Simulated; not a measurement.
Worked example: self-consistent single point of Bi₂Se₃ (R3m, 5 atoms in the cell) in the unnamed code.

Level of theory: PBE (plane waves, PAW; the unnamed code).

The change in words: lattice scaled by 0.98; kpoints.mp_grid.grid: 6 6 6 → 5 5 5. Reference geometry:
```
CELL_PARAMETERS angstrom
      9.66929    -2.08035     0.00000
      9.66929     2.08035     0.00000
      9.22170     0.00000     3.57537
ATOMIC_POSITIONS crystal
  Bi 0.40274 0.40274 0.40274
  Bi 0.59900 0.59900 0.59900
  Se 0.00000 0.00000 0.00000
  Se 0.21200 0.21200 0.21200
  Se 0.78800 0.78800 0.78800
```

Reference input (self-consistent single point, DFT, PBE, plane waves, default PAW files): basis.ecutwfc = 420 eV; kpoints.mp_grid.grid = 6 6 6; hamiltonian.xc = pbe; hamiltonian.pseudopotentials = {kind: paw} (the program's default PAW files); scf.occupations.method = fermi_dirac; scf.occupations.width = 0.02 eV. This run's input differs from it in these lines:

Input for the unnamed code:
```diff
@@ -2,11 +2,11 @@
   lattice:
-    - [9.669288, -2.080350, 0.000000]
-    - [9.669288, 2.080350, 0.000000]
-    - [9.221700, 0.000000, 3.575365]
+    - [9.475902, -2.038743, 0.000000]
+    - [9.475902, 2.038743, 0.000000]
+    - [9.037266, 0.000000, 3.503858]
   atoms:
-    - { symbol: Bi, position_ang: [11.502280, 0.000000, 1.439932] }
-    - { symbol: Bi, position_ang: [17.107605, -0.000000, 2.141644] }
+    - { symbol: Bi, position_ang: [11.272234, 0.000000, 1.411133] }
+    - { symbol: Bi, position_ang: [16.765453, 0.000000, 2.098811] }
     - { symbol: Se, position_ang: [0.000000, 0.000000, 0.000000] }
-    - { symbol: Se, position_ang: [6.054779, -0.000000, 0.757977] }
-    - { symbol: Se, position_ang: [22.505497, 0.000000, 2.817388] }
+    - { symbol: Se, position_ang: [5.933683, 0.000000, 0.742818] }
+    - { symbol: Se, position_ang: [22.055387, 0.000000, 2.761040] }
 basis:
@@ -14,3 +14,3 @@
 kpoints:
-  mp_grid: { grid: [6, 6, 6] }
+  mp_grid: { grid: [5, 5, 5] }
 hamiltonian:
```

Output (repeated stretches shortened):

```
SCF iter   1: F=—  HF=-41202.003994 eV  |F-HF|=—  |Δ(HF+E_count)|=         —  Δρ=1.50e-3  dr2=3.87e-3  ethr=1.77e-3  ⟨swp⟩=7.6  Hψ=3584  notcnv=0
all-band conjugate gradients solve this SCF's bands
preconditioner: auto → Resta (q_TF=auto, 2.489 Å⁻¹)
SCF iter   2: F=—  HF=-41202.002075 eV  |F-HF|=—  |Δ(HF+E_count)|=   1.92e-3  Δρ=7.02e-4  dr2=6.43e-4  ethr=4.96e-6  ⟨swp⟩=2.4  Hψ=1897  notcnv=0  defer=37
   [... lines left out ...]
SCF iter   4: F=—  HF=-41202.002305 eV  |F-HF|=—  |Δ(HF+E_count)|=   7.29e-5  Δρ=1.05e-4  dr2=2.76e-5  ethr=1.98e-7  ⟨swp⟩=2.5  Hψ=1287  notcnv=0  defer=37
SCF iter   5: F=—  HF=-41202.002326 eV  |F-HF|=—  |Δ(HF+E_count)|=   2.08e-5  Δρ=4.23e-5  dr2=3.48e-6  ethr=3.53e-8  ⟨swp⟩=2.1  Hψ=1468  notcnv=0  defer=37
SCF iter   6: F=—  HF=-41202.002329 eV  |F-HF|=—  |Δ(HF+E_count)|=   2.97e-6  Δρ=1.52e-5  dr2=4.66e-7  ethr=4.47e-9  ⟨swp⟩=2.0  Hψ=1598  notcnv=0  defer=37
SCF iter   7: F=-41202.002330 eV  HF=-41202.002330 eV  |F-HF|=4.82e-8  |Δ(HF+E_count)|=   4.73e-7  Δρ=5.96e-6  dr2=6.07e-8  ethr=1.28e-10  ⟨swp⟩=9.9  Hψ=4168  notcnv=0
SCF 1 converged in 7 iterations: F = -41202.002330 eV  dr2 = 6.07e-8
Free energy (F): -41202.002330 eV
Internal energy: -41202.002324 eV  (E = F + TS)
E sigma→0 (E₀):  -41202.002327 eV
Entropy (-TS):   -0.000006 eV (-0.001 meV/atom)
Fermi energy:    9.957027 eV
--- Forces (eV/Å), atoms counted from 1 ---
  atom   1  Bi    -0.94955364    -0.00000000    -0.11887141
  atom   2  Bi     0.58365249     0.00000000     0.07306548
  atom   3  Se     0.10334593     0.00000000     0.01293753
  atom   4  Se    -0.69685830    -0.00000000    -0.08723733
  atom   5  Se     0.95941156     0.00000000     0.12010549
--- Stress (GPa, compression-positive) ---
        6.274517      -0.000000      -0.029392
       -0.000000       6.509301       0.000000
       -0.029392       0.000000       6.505622
  P = ⅓ Tr σ = 6.4298 GPa (64.298 kbar)
  The stress holds the Pulay correction. Without it, at fixed plane waves, as pw.x and ABINIT print it: P = 6.4050 GPa
```

The run converged in 7 iterations. Against the reference run the free energy rises by 42.0 meV/atom, the pressure goes from 2.01 to 6.43 GPa, the largest force goes from 0.676 to 0.967 eV/Å and the gap on the mesh goes from 0.295 to 0.271 eV.

The starting cell has typed, rounded lattice constants, without a prior relaxation at this level. Its lattice was rescaled by up to half a per cent. One atom was moved a little off its site on purpose. For this run, on top of that: lattice scaled by 0.98. Spin-orbit coupling is off. With a pressure of about 6 GPa the cell is away from its equilibrium volume at this level. The unnamed code's pressure includes its estimate of the finite-basis (Pulay) stress.
